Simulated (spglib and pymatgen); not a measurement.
Simulated powder pattern, Fe Kα, λ = 1.93735 Å (kinematic, ideal powder, no thermal factors, no anomalous dispersion; the 14 strongest lines at most, above 1 %, up to 2θ = 90°):

```csv
2θ (°),I/Imax (%)
35.81,30
41.96,11
43.43,43
45.21,25
50.58,60
51.06,100
52.18,15
52.50,32
52.65,17
57.51,24
70.43,9.2
74.72,12
75.89,18
85.36,19
```

Question: Pick the candidate that matches the pattern.
A) ZnS, P3m1 (No. 156), a = b = 3.8090 Å, c = 43.5765 Å, α = β = 90.00°, γ = 120.00°
B) ZnS, P3m1 (No. 156), a = b = 3.8087 Å, c = 43.5887 Å, α = β = 90.00°, γ = 120.00°
C) Yb2Zn17, R-3m, hexagonal axes (No. 166), a = b = 9.0702 Å, c = 13.1408 Å, α = β = 90.00°, γ = 120.00°
D) YbZn, Pm-3m (No. 221), a = b = c = 3.6118 Å, α = β = γ = 90.00°

Answer: C, Yb2Zn17, R-3m, hexagonal axes (No. 166), a = b = 9.0702 Å, c = 13.1408 Å, α = β = 90.00°, γ = 120.00°

Other candidates: YbZn, DFT-relaxed, Materials Project mp-1703; ZnS, DFT-relaxed, Materials Project mp-556815; ZnS, DFT-relaxed, Materials Project mp-556716.

Structure: Materials Project mp-568437, relaxed with DFT. Analysis: spglib and pymatgen, 0.01 Å.
